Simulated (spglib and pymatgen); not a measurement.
**Ba₅Si(Br₃O₂)₂ in C2/c**

Space group C2/c (No. 15); a = 9.990 Å, b = 15.512 Å, c = 12.172 Å, α = γ = 90.00°, β = 104.80°

```csv
atom,site,symmetry,x,y,z
Ba,8f,1,0.4450,0.1213,0.0168
Ba,4e,2,0.0000,0.2098,0.2500
Ba,8f,1,0.1648,0.0771,0.6361
Si,4e,2,0.0000,0.4246,0.2500
Br,4e,2,0.0000,0.2443,0.7500
Br,8f,1,0.1309,0.1494,0.0489
Br,8f,1,0.1843,0.0328,0.3665
Br,4d,-1,0.2500,0.2500,0.5000
O,8f,1,0.1161,0.3601,0.2149
O,8f,1,0.0757,0.4796,0.3656
```

Question: Decompose the zone-centre vibrations into irreducible representations and say which are IR or Raman active.

Answer: Point group 2/m, 32 atoms in the primitive cell, 96 modes. Γ = 21Ag + 24Bg + 24Au + 27Bu. Acoustic: Au + 2Bu. IR active: 23Au + 25Bu. Raman active: 21Ag + 24Bg. Silent: none. (Labels as in phonopy's character tables, standard setting.)

The structure is the DFT-relaxed one (GGA, GGA+U or r2SCAN) of Materials Project entry mp-553884. (spglib and pymatgen; tolerance 0.01 Å.)
